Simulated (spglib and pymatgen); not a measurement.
Film: PrPOsO, P4/nmm, origin choice 1 (No. 129), a = b = 4.0753 Å, c = 8.3524 Å, α = β = γ = 90.00°.

Substrate: GaAs, F-43m (No. 216), a = b = c = 5.7502 Å, α = β = γ = 90.00°; face (111).

Find a small coincidence cell for low-index faces of PrPOsO on GaAs (111), and its misfit.

This is not unique; one that fits is lattice matching after Zur and McGill, cells up to 250 Å², about 3 % in length and 1 % in angle, strain as put on the film; geometry alone, chemistry at the interface ignored.

```tsv
film face	film meshes	substrate meshes	area (Å²)	side 1 (Å)	side 2 (Å)	angle (°)	strain 1 (%)	strain 2 (%)
(001)	7	8	114.5	4.07	28.17	90.0	-0.2	-1.3
(100)	5	12	171.8	4.07	42.26	90.0	-0.2	+1.2
(110)	5	16	229.1	8.13	28.17	90.0	-2.6	-2.2
(101)	3	8	114.5	4.07	28.17	90.0	-0.2	+1.0
```

GaAs: Structure: Materials Project mp-2534, relaxed with DFT.

The structure is the DFT-relaxed one (GGA, GGA+U or r2SCAN) of Materials Project entry mp-1080083. By spglib and pymatgen, symprec 0.01 Å.
